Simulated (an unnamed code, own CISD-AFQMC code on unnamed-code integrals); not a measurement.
CHCl, SMILES `[CH]Cl` (singlet; the order of the spin states depends on the level) (charge 0, multiplicity 1). This singlet lies 0.24 eV below the relaxed triplet at the level composite: frozen-core CCSD(T) with HF/cc-pV5Z and the correlation energy extrapolated as X^-3 from cc-pVQZ and cc-pV5Z, plus phaseless AFQMC minus CCSD(T) in cc-pVTZ // PBE0-D3(BJ)/def2-TZVP (unnamed code); other levels give the other order.

Cartesian coordinates (Å):
SMILES: [CH]Cl
```xyz
3

C     -0.2928     0.5263     0.0000
Cl     1.2439    -0.1567     0.0000
H     -0.9511    -0.3696     0.0000
```
Charge 0, multiplicity 1.

Frozen-core correlation energies in cc-pVDZ at a geometry from PBE0-D3(BJ)/def2-TZVP, on an HF energy of -497.82668 Ha (<S^2> = 0.00, restricted and unstable towards unrestricted orbitals). Wave-function levels are from the unnamed code, the walk from an own CISD-AFQMC code on the unnamed code integrals (time step 0.005/Ha, trial state from CCSD amplitudes, largest double 0.09).

```json
[
 {"level": "MP2", "correlation energy (mHa)": "-247.4"},
 {"level": "CCSD", "correlation energy (mHa)": "-278.3"},
 {"level": "CCSD(T)", "correlation energy (mHa)": "-287.1"},
 {"level": "CCSDTQ", "correlation energy (mHa)": "-288.7"}
]
```

**Question.** What correlation energy does phaseless AFQMC give, and where does it lie among these levels?

**Answer.** -288.5 ± 0.4 mHa (one standard error). AFQMC minus each level: MP2 -41.0 mHa, CCSD -10.2 mHa, CCSD(T) -1.4 mHa, CCSDTQ +0.2 mHa.
